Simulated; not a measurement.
Input for disilene (H4Si2), SMILES [SiH2]=[SiH2], CAM-B3LYP/def2-TZVPD. Coordinates come from a B3LYP-D3(BJ)/def2-TZVP optimisation.

Input for the program:
```yaml
crystal:
  periodic: [false, false, false]
  atoms:
    - {symbol: Si, position_ang: [-1.07737477, -0.06701503, 0.00000000]}
    - {symbol: Si, position_ang: [1.07737477, 0.06701503, -0.00000000]}
    - {symbol: H, position_ang: [-1.82190852, 0.27740256, 1.22985107]}
    - {symbol: H, position_ang: [-1.82190853, 0.27740256, -1.22985106]}
    - {symbol: H, position_ang: [1.82190852, -0.27740256, -1.22985107]}
    - {symbol: H, position_ang: [1.82190853, -0.27740256, 1.22985106]}
basis:
  gaussian:
    orbitals: def2-TZVPD
hamiltonian:
  xc: {name: CAM-B3LYP}
```

It prints:

```
WARN dft: RAYON_NUM_THREADS=1 ignored (pool sized by the plan → 1); use --threads N
Functional definition: CAM-B3LYP
integrals: 0.05 GiB planned
772 factors; their error is unknown
integrals: 0.08 GiB planned
330 factors; integrals over basis functions are off by at most 1.5e-5 eV
mean field: 0.48 GiB planned
mean field evaluation 1: about -15818.6714 eV, gradient 8.3e0 eV
mean field evaluation 2: about -15818.9173 eV, gradient 3.5e0 eV
mean field evaluation 4: about -15818.9544 eV, gradient 1.3e-1 eV
mean field evaluation 8: about -15818.9577 eV, gradient 1.1e-2 eV
mean field -15818.95775072 eV, -581.3359748644 hartree, gradient 8.1e-5 eV, S^2 0.000000; 0 other end points of the search recorded, 0 dependent functions left out
reference -15818.95787008 eV, -581.3359792505 hartree; 16, 16 occupied and 106, 106 virtual orbitals, 772 factors
Total energy: -15818.95787008 eV, -581.3359792505 hartree
```

The run converged.
